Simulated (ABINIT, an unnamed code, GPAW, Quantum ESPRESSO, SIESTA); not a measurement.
# Code comparison for LiMg (P1, 4 atoms in the cell)

Self-consistent single point.

```
LiMg
1.0
    5.69707    -1.54409     0.00000
    5.69707     1.54409     0.00000
   -2.44633     0.00000     4.76380
Li Mg
2 2
Cartesian
  2.47493  -0.05106   3.41717
  6.37061   0.05434   1.38018
 -0.47547  -0.00632   3.80436
  9.52559   0.00304   0.92589
```

Shared settings, as the unnamed code writes them: kpoints.mp_grid.grid = 3 3 2; scf.occupations.method = fermi_dirac; scf.occupations.width = 0.136 eV. Potentials and cutoffs stand in the table.

| code | model | pressure (GPa) | largest force (eV/Å) | cutoff |
|---|---|---|---|---|
| unnamed code | PBEsol, PAW files made with PBE | 0.24 | 0.359 | 420 eV |
| Quantum ESPRESSO | PBEsol, GBRV 1.5 ultrasoft (PBESOL) pseudopotentials | 0.25 | 0.359 | 40 Ry |
| ABINIT | PBEsol, norm-conserving pseudopotentials (PseudoDojo nc-sr-04 PBEsol standard) | 0.24 | 0.360 | 84 Ry |
| SIESTA | GGA PBEsol, numerical atomic orbitals TZP, PseudoDojo PBEsol standard norm-conserving potentials (rewritten from UPF to PSML) | 1.35 | 0.547 | grid 350 Ry |
| GPAW | PBEsol, GPAW PAW datasets PBEsol (made by gpaw-setup) | 0.27 | 0.361 | 850 eV |

Size of the force on each atom (eV/Å): Sizes of forces hide their directions.

| code | Li1 | Li2 | Mg3 | Mg4 |
|---|---|---|---|---|
| unnamed code | 0.273 | 0.119 | 0.357 | 0.359 |
| Quantum ESPRESSO | 0.273 | 0.119 | 0.357 | 0.359 |
| ABINIT | 0.273 | 0.118 | 0.355 | 0.360 |
| SIESTA | 0.333 | 0.152 | 0.547 | 0.480 |
| GPAW | 0.276 | 0.120 | 0.357 | 0.361 |

The spread over the programs that give each value: pressure within 1.11 GPa; largest force within 0.188 eV/Å.

SIESTA uses small atom-centred bases, whose incompleteness enters pressures, forces and empty levels differently from a plane-wave cutoff. The unnamed code's pressure is given at a fixed set of plane waves, as the other plane-wave codes print theirs. In the pressure, SIESTA (by 1.10) lies more than 1 GPa from the median of the plane-wave programs. In the force vectors, SIESTA (by 0.191) lies more than 0.08 eV/Å from the median of the plane-wave programs.

On the base mesh (7 7 4) the same programs gave: the unnamed code pressure 0.07 GPa; Quantum ESPRESSO pressure 0.09 GPa; ABINIT pressure 0.08 GPa; GPAW pressure 0.10 GPa; SIESTA pressure 1.19 GPa.

The starting cell comes from a database of computed structures (which also holds hypothetical and non-ambient phases and stackings), without a prior relaxation at this level. Its atoms were displaced at random from the sites of space group no. 12.

Left out of this page: CP2K (unsound by tests on forces, stress, charge or solver warnings).

Keys are those of the unnamed code.
